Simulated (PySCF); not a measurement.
Gas-phase reaction: 4 SiHI₃ + Si₂N ⇌ 3 SiI₄ + SiN + 2 SiH₂

Energies from PySCF, thermal terms from the rigid-rotor harmonic-oscillator model, ideal gas at 1 bar. † marks an energy on the PBE0/def2-TZVP geometry and frequencies; other levels use their own. Open shells (unrestricted): Si₂N (multiplicity 2, electronic degeneracy 4), SiN (multiplicity 2); the rest are closed-shell singlets. Spin-orbit splitting is ignored; it lowers the true energy and changes the entropy of Si₂N. I: scalar-relativistic def2 core potential, no spin-orbit coupling. The harmonic model lacks anharmonicity and excited electronic states, which grow with temperature; levels with a mode under 35 cm⁻¹ are left out. Soft modes under 120 cm⁻¹ make the harmonic entropy rough for SiHI₃, SiI₄.

```tsv
level	ΔE electronic, kJ	ΔH°(298 K), kJ	ΔS°(298 K), J/K	ΔG°(800 K), kJ
BLYP/def2-TZVP†	620	598	112	508
M06-2X/def2-TZVP†	658	637	112	546
PBE0/def2-QZVP†	664	643	112	552
PBE0/def2-TZVP	662	641	112	550
LDA/def2-TZVP†	687	666	112	575
ωB97X-V/def2-TZVP†	642	621	112	530
```
ΔH° is lowest at BLYP/def2-TZVP† and highest at LDA/def2-TZVP†. No reference value is set beside these.
